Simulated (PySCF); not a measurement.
Gas-phase reaction: 2 GeF4 + H2 = 2 GeHF3 + F2

Method: PySCF energies plus ideal-gas RRHO corrections (1 bar). † marks an energy on the PBE0/def2-TZVP geometry and frequencies; other levels use their own. MP2 freezes the core. All species are closed-shell singlets. Ge: all electrons, no relativistic terms. GeHF3: computed as isolated molecules; such fragments, hydroxides, amides, oligomers or adducts are transient or little studied in the gas. MP2 isn't extrapolated to the basis-set limit.

r2SCAN/def2-TZVP† gives ΔH°(298 K) = 609 kJ.

Question: What do M06-2X/def2-TZVP†, MP2/def2-TZVPP†, PBE/def2-SVP give?

Answer: M06-2X/def2-TZVP†: 657 kJ; MP2/def2-TZVPP†: 656 kJ; PBE/def2-SVP: 551 kJ. For scale, ΔH°(298 K) is 609 kJ at this level, 605 kJ at ωB97M-V/def2-TZVP†, and runs from 379 to 660 kJ over the 20 levels computed.
